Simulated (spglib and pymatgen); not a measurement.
```cif
data_Co4Eu2Si4
_chemical_formula_sum 'Eu2 Co4 Si4'
_space_group_name_H-M_alt 'I4/mmm'
_space_group_IT_number 139
_space_group_name_Hall '-I 4 2'
_cell_length_a 3.89467
_cell_length_b 3.89467
_cell_length_c 10.13380
_cell_angle_alpha 90.000
_cell_angle_beta 90.000
_cell_angle_gamma 90.000
loop_
_atom_site_label
_atom_site_type_symbol
_atom_site_symmetry_multiplicity
_atom_site_Wyckoff_symbol
_atom_site_fract_x
_atom_site_fract_y
_atom_site_fract_z
_atom_site_occupancy
Eu1 Eu 2 a 0.00000 0.00000 0.00000 1
Co1 Co 4 d 0.00000 0.50000 0.25000 1
Si1 Si 4 e 0.00000 0.00000 0.36254 1
```

**Question.** Describe the stacking of atomic layers parallel to (001) and the surface mesh of an ideal cut.

**Answer.** Surface mesh 3.895 Å × 3.895 Å, angle 90.0°, area 15.17 Å². The stacking repeats (up to a lateral shift) every 5.067 Å. Layers (atoms within 0.1 Å grouped), per mesh:

```csv
layer,height (Å),atoms,gap to next (Å)
1,0.00,Eu,1.39
2,1.39,Si,1.14
3,2.53,Co2,1.14
4,3.67,Si,1.39
```

The structure is the DFT-relaxed one (GGA, GGA+U or r2SCAN) of Materials Project entry mp-672294. Analysis: spglib and pymatgen, 0.01 Å.
